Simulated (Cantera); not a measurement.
A Cantera script and what it prints.

```python
import numpy as np
import cantera as ct

gas_names = """
    TiCL4 TiCL3 CL2
""".split()
cond_names = """

""".split()


# ... load() reads the species with a 1 bar reference pressure and builds the phases ...
species = {s.name: s for s in load("nasa_gas.yaml", gas_names) + load("nasa_condensed.yaml", cond_names)}
# Each term lists the table entries of one substance; the one whose range holds T is used.
reactions = {
    '2 TiCl4(g) = 2 TiCl3(g) + Cl2(g)':
        [(-2, ['TiCL4']), (2, ['TiCL3']), (1, ['CL2'])],
}


def pick(names, T):
    return next(species[n] for n in names if species[n].thermo.min_temp <= T <= species[n].thermo.max_temp)


results = []
for label, terms in reactions.items():
    print(label)
    print("     T/K   dH/kJ  dS/(J/K)   dG/kJ   log10 K")
    for T in [1323, 1398, 1473, 1548, 1623]:
        used = [(nu, pick(names, T)) for nu, names in terms]
        dH = sum(nu * s.thermo.h(T) for nu, s in used) / 1e6
        dS = sum(nu * s.thermo.s(T) for nu, s in used) / 1e3
        dG = dH - T * dS / 1e3
        logK = -dG * 1e6 / (ct.gas_constant * T * np.log(10))
        results.append((label, T, dH, dS, dG, logK, [s.name for _, s in used]))
        print(f"{T:8g} {dH:8.1f} {dS:8.1f} {dG:8.1f} {logK:8.2f}")
```

It prints:

```
2 TiCl4(g) = 2 TiCl3(g) + Cl2(g)
     T/K   dH/kJ  dS/(J/K)   dG/kJ   log10 K
    1323    441.3    137.0    260.1   -10.27
    1398    440.9    136.6    249.9    -9.34
    1473    440.4    136.3    239.6    -8.50
    1548    439.9    136.0    229.4    -7.74
    1623    439.5    135.7    219.2    -7.06
```

Source: NASA polynomial tables (part measured, part estimated), evaluated in Cantera. Condensed species are held in their standard states even where they would react or evaporate.
